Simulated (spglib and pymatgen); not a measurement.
**Rb$_{4}$CuSi$_{2}$O$_{7}$ in P-1**

Space group P-1 (No. 2); a = 6.3732 Å, b = 7.2198 Å, c = 7.2957 Å, α = 114.55°, β = 100.23°, γ = 108.12°

| atom | site | symmetry | x | y | z |
|---|---|---|---|---|---|
| Rb | 2i | 1 | 0.3224 | 0.0775 | 0.7151 |
| Rb | 2i | 1 | 0.0685 | 0.5435 | 0.7781 |
| Si | 2i | 1 | 0.2154 | 0.0802 | 0.2232 |
| Cu | 1h | -1 | 0.5000 | 0.5000 | 0.5000 |
| O | 2i | 1 | 0.4734 | 0.2411 | 0.2324 |
| O | 2i | 1 | 0.1831 | 0.2690 | 0.4325 |
| O | 2i | 1 | 0.2025 | 0.8585 | 0.2344 |
| O | 1a | -1 | 0.0000 | 0.0000 | 0.0000 |

Question: What layers does a cut along (010) meet, and what is the surface unit cell?

Answer: Surface mesh 6.373 Å × 7.296 Å, angle 100.2°, area 45.76 Å². The stacking repeats (up to a lateral shift) every 5.929 Å. Layers (atoms within 0.1 Å grouped), per mesh:

```
layer  height (Å)  atoms  gap to next (Å)
-----  ----------  -----  ---------------
1            0.00      O             0.17
2            0.17      O             0.59
3            0.76      O             0.37
4            1.13  Si Rb             0.47
5            1.60      O             0.47
6            2.06  Rb Si             0.37
7            2.43      O             0.59
8            3.02      O             0.17
9            3.19      O             1.11
10           4.30     Rb             0.26
11           4.56     Cu             0.26
12           4.82     Rb             1.11
```

Structure: Materials Project mp-557618, relaxed with DFT. Analysis: spglib and pymatgen, 0.01 Å.
